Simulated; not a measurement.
# LaCuTe2: complex band structure

Wanted: the relaxed cell of LaCuTe2, its band edges and its decay constants. It is built by putting Te for O, Cu for Ag in the LaAgO2 structure of space group P6_3/mmc, with the volume rescaled by atomic radii. The parent structure comes from the Materials Project.

Main program and level: unnamed code; r2SCAN DFT, plane waves, PAW files, in the first sound run; inputs show where later runs differ.

This is a report of a sequence of runs, with most program output left out.

The structure was built from a prototype and need not be the compound's stable phase.

## 1. Starting point

Symmetry: P6_3/mmc, No. 194, hexagonal system. The conventional cell has a = 4.284 Å, b = 4.284 Å, c = 13.785 Å, α = 90.00°, β = 90.00°, γ = 120.00°. Nearest to La lie 6 Te at 2.73 Å. Nearest to Cu lie 2 Te at 2.29 Å. Te has 1 Cu at 2.29 Å and 3 La at 2.73 Å nearest. It derives from LaAgO2. Te for O, Cu for Ag in the LaAgO2 structure of space group P6_3/mmc. Farther neighbours and most contacts between anions are not listed.

## 2. Relaxing the new crystal

The substituted atoms don't fit the parent's cell, so cell and atoms relax together. A small smearing keeps the run stable in case the gap closes on the way.

Contents of input.yaml:

```yaml
crystal:
  lattice:
    - [4.2837237863, 0.0, 0.0]
    - [-2.1418618931, 3.7098136217, 0.0]
    - [0.0, 0.0, 13.784807749]
  atoms:
    - { symbol: La, position: [0.0, 0.0, 0.0] }
    - { symbol: La, position: [0.0, 0.0, 0.5] }
    - { symbol: Cu, position: [0.3333333333, 0.6666666667, 0.25] }
    - { symbol: Cu, position: [0.6666666667, 0.3333333333, 0.75] }
    - { symbol: Te, position: [0.3333333333, 0.6666666667, 0.08416111] }
    - { symbol: Te, position: [0.3333333333, 0.6666666667, 0.41583889] }
    - { symbol: Te, position: [0.6666666667, 0.3333333333, 0.58416111] }
    - { symbol: Te, position: [0.6666666667, 0.3333333333, 0.91583889] }
kpoints:
  mp_grid: { grid: [6, 6, 2] }
scf:
  occupations: { method: gaussian, width: 0.03 }
hamiltonian:
  xc: r2scan
output:
  forces: true
  stress: true
relax:
  f_tol: 0.02
  max_steps: 60
  cell: {}
```

Started as:

```sh
$ dft run input.yaml --threads 2 --pin off --max-ram 4096MiB --backend cpu --events-out ev --progress --plain --runs-dir out
```

The job ended after 98 s (2 threads of Intel Xeon Platinum 8375C at 2.90GHz (Ice Lake), shared host; peak memory 1.6 GiB).

Relaxation path:

```tsv
step	energy less that of the first step (eV)	largest force component (eV/Å)	pressure (GPa)	volume (Å³)
1	0.0000	4.6545	36.87	219.07
2	-6.9541	0.8951	18.71	251.70
3	-9.3967	0.3758	10.02	276.44
4	-10.6152	0.0648	4.00	301.92
5	-10.9226	0.0667	0.77	321.10
6	-10.9368	0.0480	0.07	327.81
7	-10.9373	0.0120	-0.02	328.05
8*	-10.9663	0.0121	-0.01	328.05
```

Relaxation steps marked * repeat the geometry before them on a plane-wave basis chosen anew for their cell, so energy and pressure can jump there.

Forces are held to the 24 operations that the run works with; a distortion that breaks them can't arise in this run.

```tsv
cell as run	before	after	change
a (Å)	4.284	4.815	+12.4 %
b (Å)	4.284	4.815	+12.4 %
c (Å)	13.785	16.342	+18.5 %
volume (Å³/atom)	27.38	41.01	+49.8 %
```

The atoms that moved most (Å, as changes of fractional coordinates times the final cell):

```tsv
atom	dx	dy	dz	length
Te7	0.000	0.000	0.296	0.296
Te5	0.000	0.000	0.296	0.296
Te6	0.000	0.000	-0.296	0.296
Te8	0.000	0.000	-0.296	0.296
```

Numbers from this step:

```
free energy  : -53778.9047 eV
Fermi energy : 5.999 eV
pressure     : -0.005994 GPa
```

The largest force component on a free atom ends at 0.012 eV/Å.

## 3. Band edges

The energy window and the wavevectors of the next steps follow from the band edges, so these are searched first, off the mesh as well.

Contents of input.yaml:

```yaml
crystal:
  lattice:
    - [4.8145594362, 0.0, 0.0]
    - [-2.4072797181, 4.1695307798, 0.0]
    - [0.0, 0.0, 16.3418132244]
  atoms:
    - { symbol: La, position: [0.0, 0.0, 0.0] }
    - { symbol: La, position: [0.0, 0.0, 0.5] }
    - { symbol: Cu, position: [0.3333333333, 0.6666666667, 0.25] }
    - { symbol: Cu, position: [0.6666666667, 0.3333333333, 0.75] }
    - { symbol: Te, position: [0.3333333333, 0.6666666667, 0.1022838273] }
    - { symbol: Te, position: [0.3333333333, 0.6666666667, 0.3977161727] }
    - { symbol: Te, position: [0.6666666667, 0.3333333333, 0.6022838273] }
    - { symbol: Te, position: [0.6666666667, 0.3333333333, 0.8977161727] }
kpoints:
  mp_grid: { grid: [6, 6, 2] }
  band_path: { path: [VBM, CBM], npoints: 30 }
scf:
  occupations: { method: fixed }
hamiltonian:
  xc: r2scan
output:
  eigenvalues: true
  write_potential: true
  write_density: true
  volumetric_format: npy
  elf: true
```

Run time: 68 s. Hardware: 2 threads; peak memory 1.5 GiB.

This step gave:

```
Fermi energy        : 5.213 eV
gap on the k-mesh   : 1.572 eV
gap on path         : 1.572 eV, by band count; negative where bands overlap
direct gap on path  : 1.936 eV
edge places on path : 0, 0.7535 1/A along the path
```

The electronic bands at the labelled points (eV, zero at the Fermi level (highest filled level under fixed occupations); v1 is the highest filled band, c1 the lowest empty one):

```tsv
point	v4	v3	v2	v1	c1	c2	c3	c4
VBM	-0.66	-0.66	0.00	0.00	2.13	2.31	2.39	2.40
halfway	-0.84	-0.69	-0.53	-0.27	1.85	2.13	2.26	2.41
CBM	-0.80	-0.79	-0.54	-0.36	1.57	2.05	2.33	2.42
```

ELF in the ac plane at fractional y = 0.333, with atoms of Cu and Te within 0.2 Å of it. It is the smooth field of the valence electrons, not physical close to the nuclei.

Ten even steps from '0' (0.00) to '9' (0.75), each cell a mean:
```
11111368878873
51004996423689
82017985100479
51014787656788
10001334333333
10001122586321
10001122464221
20002455555554
62015886434688
82017985100479
31002797545798
01110146777752
12221101111101
77777531000025
99999741000137
67876520000024
23332100000001
11111100000001
11111100000001
34443210000002
78888631000025
99999741000147
55655421000023
11211011333210
```
Columns run along a (4.8 Å), rows up along c (16.3 Å). Atoms in or near the plane, at fractional coordinates: Cu at (0.67, 0.75), Te at (0.67, 0.60), Te at (0.67, 0.90).

Electrostatic potential energy in the ac plane at fractional y = 0.333, with atoms of Cu and Te within 0.2 Å of it. With pseudopotentials it is smooth inside the atoms' cores, unlike the true potential.

Values in eV, 24 rows by 14 columns, each cell a mean:
```
  5   3   2   3   5   6   6   5   2   0   1   4   6   6
  7   7   6   7   7   6   0  -8  -1   2   0  -8  -2   6
  9   9   9   9   9   6  -4  -7   9  11  10  -3  -8   5
 10  10  10  10  10   9   4  -4  -7  -5  -6  -6   3   8
 10  10  10  10  10   9   8   4  -3  -6  -4   2   7   9
 10  10  10  10  10   9   4  -9 -14 -14 -14 -11   2   8
 10  10  10  10  10   9   5  -6 -13 -14 -14  -8   4   8
 10  10  10  10  10   9   8   4  -1  -4  -2   3   7   9
  9  10  10  10  10   8   1  -8  -4   0  -2  -8  -1   7
  8   9   9   9   8   6  -5  -6  10  11  10  -2  -8   5
  6   6   5   5   6   6   3  -5  -6  -4  -5  -7   1   6
  4   2   1   2   4   6   7   7   6   5   5   7   7   6
  5   3   3   3   5   6   8   9   9   9   9   9   8   7
  7   6   5   5   6   8   9   9  10  10  10   9   9   8
  8   7   6   6   8   9  10  10  10  10  10  10  10   9
  9   9   8   9   9  10  10  10  11  11  11  11  10  10
 10  10   9   9  10  10  10  11  11  11  11  11  10  10
  9   9   9   9   9  10  10  10  10  11  11  10  10  10
  9   9   9   9   9  10  10  10  11  11  11  10  10  10
 10  10   9   9  10  10  10  11  11  11  11  11  10  10
  9   8   8   8   9  10  10  10  11  11  11  10  10  10
  8   6   6   6   7   9   9  10  10  10  10  10  10   9
  6   5   5   5   6   7   8   9   9  10  10   9   9   8
  4   3   2   2   4   6   7   8   9   9   9   8   8   6
```
Columns run along a (4.8 Å; values clipped at the 3rd and 97th percentile), rows up along c (16.3 Å). Atoms in or near the plane, at fractional coordinates: Cu at (0.67, 0.75), Te at (0.67, 0.60), Te at (0.67, 0.90).

Valence density in the ac plane at fractional y = 0.333, with atoms of Cu and Te within 0.2 Å of it. It is the smooth field of the valence electrons, not physical close to the nuclei.

Ten steps, logarithmic in the rise over the least value, from '_' (0 e/Å³) to '@' (33 e/Å³), each cell a mean:
```
______________..........____
____________..--++**++--....
__________....==**%%##==::..
____________..::--==--::..__
______________..::--::..____
____________..--##@@%%==..__
______________--**%%##--..__
______________....::::..____
____________..::==++++--..__
__________..::==**%%##==::..
____________..::--====::..__
__________________....______
____________________________
__......____________________
____....____________________
____________________________
____________________________
____________________________
____________________________
____________________________
____________________________
__......____________________
____....____________________
____________________________
```
Columns run along a (4.8 Å), rows up along c (16.3 Å). Atoms in or near the plane, at fractional coordinates: Cu at (0.67, 0.75), Te at (0.67, 0.60), Te at (0.67, 0.90).

The searched edges give 1.57 eV, as on the mesh.

## 4. Decaying states in the gap

This step: r2SCAN DFT, plane waves, PAW files; complex bands by layer matching along the plane's normal.

The same crystal is laid in a cell whose first two vectors span the (001) plane (indices of the standard conventional cell, whose axes can be ordered otherwise than in the bulk input). At fixed energy and wavevector in the plane the solver finds all kz, real and complex. A few wavevectors are listed, (0, 0), (0, -0.5) and (0.5, 0) in units of the plane's reciprocal vectors; the slowest state needn't be among them.

Contents of input.yaml:

```yaml
crystal:
  lattice:
    - [4.814559436, 0.0, 0.0]
    - [2.407279718, 4.16953078, 0.0]
    - [0.0, 0.0, 16.341813224]
  atoms:
    - { symbol: La, position: [0.0, 0.0, 0.0] }
    - { symbol: La, position: [0.0, 0.0, 0.5] }
    - { symbol: Cu, position: [0.6666666667, 0.6666666667, 0.25] }
    - { symbol: Cu, position: [0.3333333333, 0.3333333333, 0.75] }
    - { symbol: Te, position: [0.6666666667, 0.6666666667, 0.1022838273] }
    - { symbol: Te, position: [0.6666666667, 0.6666666667, 0.3977161727] }
    - { symbol: Te, position: [0.3333333333, 0.3333333333, 0.6022838273] }
    - { symbol: Te, position: [0.3333333333, 0.3333333333, 0.8977161727] }
kpoints:
  mp_grid: { grid: [6, 6, 2] }
scf:
  occupations: { method: fixed }
hamiltonian:
  xc: r2scan
output:
  eigenvalues: true
  transmission:
    leads: [[0, 0]]
    kpoints: [[0.0, 0.0], [0.0, -0.5], [0.5, 0.0]]
    e_range: [-1.0, 2.57]
    de: 0.09
```

Run time: 59 s. Hardware: 2 threads; peak memory 1.7 GiB; 1.9 min of CPU time.

Numbers from this step:

```yaml
level_to_which_the_leads_are_filled: 0.7861 eV from the Fermi level
decay_constant_at_the_filling_level_zone_centre: 0.2111 Å⁻¹
decay_constant_at_the_filling_level_slowest_listed_point: 0.2111 Å⁻¹
```

K parallel (0, 0); values up to 1.103 1/Å, a degenerate pair printed once or twice; energies at which all values exceed this have no row. The Im kz of the slowest decaying states by energy, zero at the highest filled level on the SCF mesh:

```tsv
energy (eV)	decay 1 (Å⁻¹)	decay 2 (Å⁻¹)	decay 3 (Å⁻¹)	decay 4 (Å⁻¹)
-1.00	0.146	0.525	0.591	-
-0.82	0.0538	0.162	0.601	0.857
-0.73	0.0445	0.170	0.623	0.898
-0.55	0.184	0.653	0.949	-
-0.46	0.189	0.663	0.966	-
-0.28	0.199	0.678	0.993	-
-0.19	0.203	0.683	1.00	-
-0.01	0.208	0.691	1.02	-
0.08	0.103	0.211	0.694	1.03
0.26	0.178	0.214	0.697	1.04
0.44	0.215	0.224	0.698	1.06
0.53	0.214	0.242	0.697	1.07
0.71	0.213	0.270	0.696	1.07
0.80	0.211	0.282	0.694	1.06
0.98	0.206	0.301	0.690	1.03
1.07	0.203	0.310	0.688	1.02
1.25	0.195	0.323	0.682	0.996
1.43	0.183	0.334	0.675	0.967
1.52	0.176	0.338	0.672	0.951
1.70	0.158	0.345	0.663	0.915
1.79	0.145	0.347	0.659	0.893
1.97	0.110	0.349	0.650	0.840
2.06	0.0784	0.348	0.647	0.802
2.24	0.328	0.653	0.759	-
2.33	0.281	0.329	0.605	0.709
2.51	0.308	0.610	0.675	0.773
```

K parallel (0, -0.5); values up to 1.103 1/Å, a degenerate pair printed once or twice; energies at which all values exceed this have no row. Table of Im kz of the slowest decaying states by energy, zero at the highest filled level on the SCF mesh:

```tsv
energy (eV)	decay 1 (Å⁻¹)	decay 2 (Å⁻¹)	decay 3 (Å⁻¹)	decay 4 (Å⁻¹)
-1.00	0.0703	0.125	0.451	0.836
-0.82	0.0309	0.114	0.121	0.644
-0.64	0.519	0.957	-	-
-0.46	0.0982	0.415	0.658	1.08
-0.28	0.128	0.159	0.412	0.702
-0.10	0.190	0.219	0.416	0.732
-0.01	0.201	0.249	0.418	0.745
0.08	0.209	0.274	0.420	0.758
0.26	0.219	0.314	0.423	0.783
0.44	0.224	0.345	0.424	0.809
0.62	0.223	0.369	0.422	0.839
0.80	0.217	0.389	0.419	0.875
0.89	0.211	0.397	0.416	0.896
1.07	0.195	0.409	0.412	0.889
1.25	0.168	0.399	0.424	0.834
1.43	0.121	0.386	0.435	0.784
1.61	0.369	0.445	0.739	1.03
1.79	0.345	0.456	0.701	1.04
1.97	0.310	0.474	0.669	1.05
2.15	0.0988	0.250	0.515	0.647
2.33	0.140	0.594	0.644	0.774
2.51	0.0715	0.124	0.484	0.578
```

K parallel (0.5, 0); values up to 1.103 1/Å, a degenerate pair printed once or twice; energies at which all values exceed this have no row. Im kz of the slowest decaying states against energy, zero at the highest filled level on the SCF mesh:

```tsv
energy (eV)	decay 1 (Å⁻¹)	decay 2 (Å⁻¹)	decay 3 (Å⁻¹)	decay 4 (Å⁻¹)
-1.00	0.0703	0.125	0.451	0.836
-0.82	0.0309	0.114	0.121	0.644
-0.64	0.519	0.957	-	-
-0.46	0.0982	0.415	0.658	1.08
-0.28	0.128	0.159	0.412	0.702
-0.10	0.190	0.219	0.416	0.732
-0.01	0.201	0.249	0.418	0.745
0.08	0.209	0.274	0.420	0.758
0.26	0.219	0.314	0.423	0.783
0.44	0.224	0.345	0.424	0.809
0.62	0.223	0.369	0.422	0.839
0.80	0.217	0.389	0.419	0.875
0.89	0.211	0.397	0.416	0.896
1.07	0.195	0.409	0.412	0.889
1.25	0.168	0.399	0.424	0.834
1.43	0.121	0.386	0.435	0.784
1.61	0.369	0.445	0.739	1.03
1.79	0.345	0.456	0.701	1.04
1.97	0.310	0.474	0.669	1.05
2.15	0.0988	0.250	0.515	0.647
2.33	0.140	0.594	0.644	0.774
2.51	0.0715	0.124	0.484	0.578
```

At the listed wavevectors the last open channel is at -0.01 eV and the next at +1.61 eV on the grid. At +0.80 eV, the grid energy nearest the filling level (the middle of the gap on the SCF mesh), the slowest state at the listed wavevectors decays with κ = 0.211 Å⁻¹, its amplitude falling by e over 4.7 Å. Through 1 nm of this crystal that state's transmission falls by exp(−2 × 0.211 Å⁻¹ × 10 Å) = 0.015.

## 5. Band edges at another level, cutoff 420 eV

This step: LDA DFT, plane waves, PAW files.

The edges again with LDA, at the same atoms. Against that run the cutoff is 420 eV against 500.

Contents of input.yaml:

```yaml
crystal:
  lattice:
    - [4.8145594362, 0.0, 0.0]
    - [-2.4072797181, 4.1695307798, 0.0]
    - [0.0, 0.0, 16.3418132244]
  atoms:
    - { symbol: La, position: [0.0, 0.0, 0.0] }
    - { symbol: La, position: [0.0, 0.0, 0.5] }
    - { symbol: Cu, position: [0.3333333333, 0.6666666667, 0.25] }
    - { symbol: Cu, position: [0.6666666667, 0.3333333333, 0.75] }
    - { symbol: Te, position: [0.3333333333, 0.6666666667, 0.1022838273] }
    - { symbol: Te, position: [0.3333333333, 0.6666666667, 0.3977161727] }
    - { symbol: Te, position: [0.6666666667, 0.3333333333, 0.6022838273] }
    - { symbol: Te, position: [0.6666666667, 0.3333333333, 0.8977161727] }
kpoints:
  mp_grid: { grid: [6, 6, 2] }
  band_path: { path: [VBM, CBM], npoints: 30 }
scf:
  occupations: { method: fixed }
hamiltonian:
  xc: lda
output:
  eigenvalues: true
```

It took 38 s on 2 threads; peak memory 0.86 GiB; 74 s of CPU time.

Numbers from this step:

```
free energy        : -52577.5284 eV
Fermi energy       : 5.065 eV
gap on the k-mesh  : 1.228 eV
gap on path        : 1.228 eV, by band count; negative where bands overlap
direct gap on path : 1.596 eV
```

The electronic bands at the labelled points (eV, zero at the Fermi level (highest filled level under fixed occupations); v1 is the highest filled band, c1 the lowest empty one):

```tsv
point	v4	v3	v2	v1	c1	c2	c3	c4
VBM	-0.56	-0.56	0.00	0.00	1.71	1.83	1.90	2.01
halfway	-0.87	-0.76	-0.53	-0.28	1.49	1.73	1.81	1.93
CBM	-0.93	-0.84	-0.57	-0.37	1.23	1.69	1.84	1.91
```

The searched edges give 1.23 eV, as on the mesh.

Between step 3 and this run (LDA and cutoff 420 eV) the value for the gap on path moves from 1.57 eV to 1.23 eV.

(Continued in part 2 of 2.)

[Logs are printed without paths, hosts, clocks, repeated set-up lines and the standing remarks that a program may print on its own settings, such as how far it seeks lower states.]

[Hosts, paths, dates, database ids (printed as entryN), source tags and the programs' standing remarks are cut or masked in the printed files.]
